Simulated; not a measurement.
**2H-HfCl2 monolayer in a perpendicular field**

What dipole does a perpendicular field induce in the 2H-HfCl2 monolayer, and does the gap follow? A positive field points along +c.

Program: an electronic-structure code. Level of theory: plane-wave DFT, PBE-D3(BJ), built-in PAW (set soft_1); PAW set soft_1. Results are calculated unless marked as measured.

Report form: the programs' logs are mostly left out.

**1. Starting point**

The cell holds 3 atoms: 2 Cl and 1 Hf. Cell: a = 3.561 Å, b = 3.561 Å, c = 38.008 Å, α = 90.0°, β = 90.0°, γ = 120.0°. Vacuum lies along c.

**2. Relaxing the slab**

The starting cell is a guess, so the in-plane lattice and the atoms are relaxed first, with the slab cut off from its images along the normal.

input.yaml

```yaml
crystal:
  lattice:
    - [3.5607, 0.0, 0.0]
    - [-1.78035, 3.0836566553, 0.0]
    - [0.0, 0.0, 38.0084534609]
  atoms:
    - { symbol: Cl, position: [0.3333333333, 0.6666666667, 0.453846406] }
    - { symbol: Hf, position: [0.0, 0.0, 0.5] }
    - { symbol: Cl, position: [0.3333333333, 0.6666666667, 0.546153594] }
  periodic: [true, true, false]
kpoints:
  mp_grid: { grid: [12, 12, 1] }
hamiltonian:
  xc: pbe
  dispersion: d3bj
  pseudopotentials: { kind: paw, paw: { folder: soft_1 } }
scf:
  occupations: { method: fermi_dirac, width: 0.05 }
  convergence: { dr2_threshold: 1.0e-09 }
relax:
  f_tol: 0.004
  max_steps: 90
  cell: {}
output:
  write_potential: true
  write_density: true
  volumetric_format: npy
```

On the command line:

```bash
dft run input.yaml --threads 2 --pin off --max-ram 3072MiB --backend cpu --events-out ev --progress --plain --runs-dir out
```

Elapsed: 67 s, on 2 threads of Arm Neoverse V1, shared host; peak memory 0.6 GiB; 2.2 min of CPU time.

The steps of the relaxation:

```tsv
step	energy less that of the first step (eV)	largest force component (eV/Å)	volume (Å³)
1	0.0000	0.7787	417.33
2	-0.3349	0.6256	377.75
3	-0.3998	0.1321	356.53
4	-0.4062	0.0214	363.27
5	-0.4064	0.0056	362.32
6	-0.4064	0.0001	362.36
7*	-0.4056	0.0005	362.36
```

Relaxation steps marked * repeat the geometry before them on a plane-wave basis chosen anew for their cell, so energy and pressure can jump there.

The run keeps the 12 symmetry operations that it works with, so distortions that break them were not tested.

```tsv
cell as run	before	after	change
a (Å)	3.561	3.318	-6.8 %
b (Å)	3.561	3.318	-6.8 %
```

The atoms that moved most (Å, along periodic axes as changes of fractional coordinates times the final cell, across vacuum about the mean position):

```tsv
atom	dx	dy	dz	length
Cl3	0.000	0.000	-0.018	0.018
Cl1	0.000	0.000	0.018	0.018
```

The relaxed structure:

```xyz
3
Lattice="3.3179 0.0000 0.0000 -1.6589 2.8734 0.0000 0.0000 0.0000 38.0085" Properties=species:S:1:pos:R:3
Cl    0.0000    1.9156   17.2676
Hf    0.0000    0.0000   19.0042
Cl    0.0000    1.9156   20.7409
```

The lattice constant a goes from 3.561 to 3.318 Å.

**3. Atoms held, field 0**

A sawtooth potential applies the field, turning back in the middle of the vacuum. With the dipole correction the typed value is the field outside the slab. The induced dipole is small, so the SCF threshold is tight.

The cell differs from the one that the last finished run ended in (c 38.008 → 21.473 Å).

input.yaml

```yaml
crystal:
  lattice:
    - [3.3178938908, 0.0, 0.0]
    - [-1.6589469454, 2.8733803965, 0.0]
    - [0.0, 0.0, 21.4733121538]
  atoms:
    - { symbol: Cl, position: [0.3333333333, 0.6666666667, 0.4191249089] }
    - { symbol: Hf, position: [0.0, 0.0, 0.5] }
    - { symbol: Cl, position: [0.3333333333, 0.6666666667, 0.5808750911] }
kpoints:
  mp_grid: { grid: [18, 18, 1] }
  band_path:
    path: [[0, 0, 0], [0.5, 0, 0], [0.33333333, 0.33333333, 0], [0, 0, 0]]
    npoints: 16
hamiltonian:
  xc: pbe
  dispersion: d3bj
  pseudopotentials: { kind: paw, paw: { folder: soft_1 } }
scf:
  occupations: { method: fermi_dirac, width: 0.02585 }
  convergence: { dr2_threshold: 1.0e-10 }
efield:
  axis: 3
  dipole_correction: true
  ramp_position: 0.97
  ramp_width: 0.06
  amplitude: 0
output:
  dos: { projected: true, e_range: [-6, 5] }
  write_potential: true
  write_density: true
  volumetric_format: npy
  elf: true
```

It took 17 s on 2 threads; peak memory 0.5 GiB.

Numbers from this step:

| Item | Value |
| --- | --- |
| gap on the k-mesh | 0.9587 eV |
| dipole along the normal | -1.02e-7 e·Å |
| gap along the path | 0.9588 eV |
| smallest direct gap along the path | 1.825 eV |
| ionisation energy, upper face | 3.707 eV |
| electron affinity, upper face | 2.748 eV |
| gap, the smaller of path and mesh | 0.9587 eV |

Running mean over a fixed 2.5 Å (it still follows the layers) of the planar mean; the ramp of the sawtooth is left out. The electron's electrostatic potential energy less the Fermi level by z:

z (Å), electron's electrostatic potential energy less the Fermi level (eV) and a bar from the least value:
```
      3.0       3.25 ##############################
      3.5       3.25 ##############################
      4.0       3.25 ##############################
      4.5       3.25 ##############################
      5.0       3.25 ##############################
      5.5       3.24 ##############################
      6.0       3.23 ##############################
      6.5       3.16 ##############################
      7.0       2.79 #############################
      7.5       1.18 #########################
      8.0      -1.21 ###################
      8.5      -3.27 ##############
      9.0      -5.38 #########
      9.5      -7.96 ###
     10.0      -9.36 
     10.5      -9.04 #
     11.0      -9.07 #
     11.5      -9.33 
     12.0      -7.84 ####
     12.5      -5.24 ##########
     13.0      -3.17 ###############
     13.5      -1.08 ####################
     14.0       1.30 #########################
     14.5       2.82 #############################
     15.0       3.17 ##############################
     15.5       3.23 ##############################
     16.0       3.24 ##############################
     16.5       3.25 ##############################
     17.0       3.25 ##############################
     17.5       3.25 ##############################
     18.0       3.25 ##############################
```

The density of states has structure finer than the step of the table below, so its rows give means over 0.25 eV, whole bins alone (the curve runs from -6 to 1.58 eV). Peaks (eV: height): -5.920: 7.44, -5.120: 5.54, -1.340: 7.61, 0.560: 2.52.

The density of states by energy, zero at the Fermi level of the run, which the smearing sets inside the gap; means over each step:

energy (eV), density of states (states/eV a cell) and a bar:
```
    -5.75       4.04 ##########################
    -5.50       3.43 ######################
    -5.25       4.61 ##############################
    -5.00       1.40 #########
    -4.75       0.06 
    -4.50       0.00 
    -4.25       0.00 
    -4.00       0.00 
    -3.75       0.00 
    -3.50       0.00 
    -3.25       0.00 
    -3.00       0.00 
    -2.75       0.00 
    -2.50       0.00 
    -2.25       0.00 
    -2.00       0.00 
    -1.75       1.36 #########
    -1.50       2.76 ##################
    -1.25       2.25 ###############
    -1.00       0.65 ####
    -0.75       0.44 ###
    -0.50       0.18 #
    -0.25       0.00 
     0.00       0.00 
     0.25       0.00 
     0.50       0.99 ######
     0.75       1.41 #########
     1.00       1.14 #######
     1.25       1.14 #######
```

Projected DOS per atom over height of the atomic layer and energy from the Fermi level. Layers: Cl Hf Cl from below.

Values in states/eV, 22 rows by 3 columns, each cell a mean:
```
0.09 0.92 0.09
0.10 0.90 0.10
0.14 1.04 0.14
0.06 0.41 0.06
0.00 0.00 0.00
0.00 0.00 0.00
0.01 0.28 0.01
0.03 0.54 0.03
0.19 2.43 0.19
0.11 1.55 0.11
0.00 0.02 0.00
0.00 0.00 0.00
0.00 0.00 0.00
0.00 0.00 0.00
0.00 0.00 0.00
0.00 0.00 0.00
0.00 0.00 0.00
0.00 0.00 0.00
0.12 0.03 0.12
1.59 0.32 1.59
1.64 0.25 1.64
2.27 0.43 2.27
```
Columns: height of the atomic layer (Å) from 9 to 12.5; rows upwards: energy from the Fermi level (eV) from -5.96 to 1.6.

Electronic bands along the path, in eV, zero at the Fermi level of the run, which the smearing sets inside the gap:

```tsv
point	band 17	band 18	band 19	band 20	band 21	band 22	band 23	band 24
Γ	-5.10	-4.84	-4.84	-1.38	0.90	0.90	1.45	1.96
halfway	-5.81	-5.45	-5.14	-1.50	0.83	1.85	1.93	2.63
M	-6.01	-5.94	-5.25	-1.80	2.01	2.41	2.99	3.94
halfway	-6.34	-6.03	-5.99	-1.20	2.17	2.40	3.12	3.13
K	-6.78	-6.57	-6.09	-0.46	1.92	2.20	2.52	3.89
halfway	-6.22	-5.48	-5.43	-1.36	0.64	2.19	2.50	2.58
Γ	-5.10	-4.84	-4.84	-1.38	0.90	0.90	1.45	1.96
```

ELF in the ca plane at fractional y = 0.667, with atoms of Cl within 0.2 Å of it. It is the smooth field of the valence electrons, not physical close to the nuclei.

Ten even steps from '0' (0.00) to '9' (0.88), each cell a mean:
```
00000000000000000112320133102221100000000000
00000000000000000001110134101110000000000000
00000000000000001356652122124665310000000000
00000000000000025799996211258999752000000000
00000000000000147998798411489889974100000000
00000000000000248996378511587369985200000000
00000000000000147997588511488579984100000000
00000000000000136899997311379999863100000000
00000000000000013578873122137887631000000000
```
Columns run along c (16.0 Å, from fractional 0.09 to 0.83 of the cell), rows up along a (3.3 Å). Atoms in or near the plane, at fractional coordinates: Cl at (0.42, 0.33), Cl at (0.58, 0.33).

Valence density in the ca plane at fractional y = 0.667, with atoms of Cl within 0.2 Å of it. It is the smooth field of the valence electrons, not physical close to the nuclei.

Ten even steps from '0' (0.0 e/Å³) to '9' (1.6 e/Å³), each cell a mean:
```
00000000000000000000011233211000000000000000
00000000000000000000001244210000000000000000
00000000000000000001111122111110000000000000
00000000000000000135642111124653100000000000
00000000000000000269994111148997200000000000
00000000000000000398596211259679300000000000
00000000000000000389895211159898300000000000
00000000000000000148873111136885100000000000
00000000000000000012321122112321000000000000
```
Columns run along c (16.0 Å, from fractional 0.09 to 0.83 of the cell), rows up along a (3.3 Å). Atoms in or near the plane, at fractional coordinates: Cl at (0.42, 0.33), Cl at (0.58, 0.33).

Electrostatic potential energy in the ca plane at fractional y = 0.667, with atoms of Cl within 0.2 Å of it. With pseudopotentials it is smooth inside the atoms' cores, unlike the true potential.

Values in eV, 5 rows by 16 columns, each cell a mean:
```
  5   5   5   5   5   5   4   1  -8 -11   1   3   4   5   5   5
  5   5   5   5   5   4   2  -3  -5  -7  -3   1   4   5   5   5
  5   5   5   5   5   4 -10 -34  -4  -2 -29 -18   4   5   5   5
  5   5   5   5   5   4 -15 -39  -6  -2 -35 -23   4   5   5   5
  5   5   5   5   5   4  -1 -13  -4  -4 -11  -4   4   5   5   5
```
Columns run along c (16.0 Å, from fractional 0.09 to 0.83 of the cell; values clipped at the 3rd and 97th percentile), rows up along a (3.3 Å). Atoms in or near the plane, at fractional coordinates: Cl at (0.42, 0.33), Cl at (0.58, 0.33).

The gap is 0.96 eV, with the valence edge 3.71 eV and the conduction edge 2.75 eV under the upper vacuum level. Spin-orbit coupling, left out in this run, matters for the bands of elements this heavy.

**4. Single point, field 0.1 V/Å**

Changes to input.yaml since step 3:

```diff
@@ -24,7 +24,6 @@
   dipole_correction: true
-  ramp_position: 0.97
-  ramp_width: 0.06
-  amplitude: 0
+  ramp_position: 0.9404
+  ramp_width: 0.1192
+  amplitude: 0.1
 output:
-  dos: { projected: true, e_range: [-6, 5] }
   write_potential: true
@@ -32,2 +31 @@
   volumetric_format: npy
-  elf: true
```

Run time: 17 s. Hardware: 2 threads; peak memory 0.47 GiB.

The dipole is 0.0259 e·Å, and the gap 0.958 eV.

**5. Single point, field -0.1 V/Å**

Changes to input.yaml since step 4:

```diff
@@ -26,3 +26,3 @@
   ramp_width: 0.1192
-  amplitude: 0.1
+  amplitude: -0.1
 output:
```

Run time: 17 s. Hardware: 2 threads; peak memory 0.47 GiB.

The dipole is -0.0259 e·Å, and the gap 0.958 eV.

**6. Response, atoms held**

This step: plane-wave DFT, PBE-D3(BJ), built-in PAW (set soft_1); response to a field along the normal, atoms held; PAW set soft_1.

The dipoles give the slope, and the difference of two potentials shows where the field is screened.

Numbers from this step:

* equivalent conductor thickness p/(ε₀AE): 4.922 Å
* distance between the outer atoms: 3.473 Å

Dipole of the cell against applied field:

```tsv
applied field (V/Å)	dipole of the cell (e·Å)
-0.1000	-0.0259
0.0000	-1.0e-7
0.1000	0.0259
```

Local field over the applied field, running mean. From the potentials at -0.1 and 0.1 V/Å; running mean over 2.5 Å. Table of local field over applied field by z:

```tsv
z (Å)	local field over applied field
4.03	1.000
4.32	0.999
4.77	0.998
5.07	0.997
5.52	0.992
5.82	0.985
6.26	0.964
6.56	0.935
6.86	0.889
7.31	0.777
7.61	0.683
8.05	0.529
8.35	0.427
8.80	0.294
9.10	0.223
9.39	0.168
9.84	0.125
10.14	0.120
10.59	0.125
10.89	0.125
11.33	0.120
11.63	0.125
12.08	0.168
12.38	0.223
12.68	0.294
13.12	0.427
13.42	0.529
13.87	0.683
14.17	0.777
14.61	0.889
14.91	0.935
15.21	0.964
15.66	0.985
15.96	0.992
16.40	0.997
16.70	0.998
17.15	0.999
17.45	1.000
```

Electrons, planar mean, per unit field. The induced electron density by z:

```tsv
z (Å)	induced electron density (e/Å³ per V/Å)
4.5	4.7e-6
5.0	1.3e-5
5.5	3.4e-5
6.0	9.5e-5
6.5	2.7e-4
7.0	7.2e-4
7.5	0.00185
8.0	0.00347
8.5	0.00265
9.0	0.00106
9.5	-4.1e-4
10.0	-4.6e-4
10.5	7.7e-4
11.0	-8.1e-4
11.5	5.4e-4
12.0	3.2e-4
12.5	-0.00111
13.0	-0.00277
13.5	-0.00340
14.0	-0.00176
14.5	-6.9e-4
15.0	-2.5e-4
15.5	-9.0e-5
16.0	-3.3e-5
16.5	-1.2e-5
17.0	-4.5e-6
```

The smaller of the gaps on the path and on the k-mesh, counted as 0 under 0.03 eV. The gap stays at 0.958 eV for applied field from -0.1 to 0.1 V/Å.

By hand: between -0.1 and 0.1 V/Å the dipole changes by 0.05186 e·Å, a slope of 0.2593 e·Å²/V. A perfect conductor of thickness t has p = ε₀AEt, so t = 180.95 × 0.2593 / 9.534 = 4.92 Å (e/ε₀ = 180.95 V·Å, A in Å²).

The induced dipole is that of a conductor 4.92 Å thick.

**7. Outcome**

```yaml
gap_without_field: 0.959 eV
ionisation_energy_upper_face: 3.71 eV
electron_affinity_upper_face: 2.75 eV
equivalent_conductor_thickness_atoms_held: 4.92 Å
```

What this shows: The induced dipole equals that of a perfect conductor 4.92 Å thick, while the outer atoms lie 3.47 Å apart; an out-of-plane ε follows only once a thickness t is chosen, by 1 − 1/ε = 4.92 Å / t. The gap stays within 0.01 eV of 0.96 eV over the fields run, up to 0.1 V/Å in size. Semilocal functionals give gaps that are too small, and excitons are not included. Spin-orbit coupling is left out, which matters for the bands of elements this heavy.

[Logs are printed without paths, hosts, clocks, repeated set-up lines and the standing remarks that a program may print on its own settings, such as how far it seeks lower states.]

[Hosts, paths, dates, database ids (printed as entryN), source tags and the programs' standing remarks are cut or masked in the printed files.]

[Maps of the electrostatic potential energy from the program leave out the sawtooth potential of an applied field or a dipole correction, so their vacuum need not be flat; planar profiles and work functions include it.]

[The density of states shown here was stored with 400 of the rows of the run's finer table, so its peaks can read low, often by over a quarter, or be missed, and its means over a window can be off by a tenth or more.]
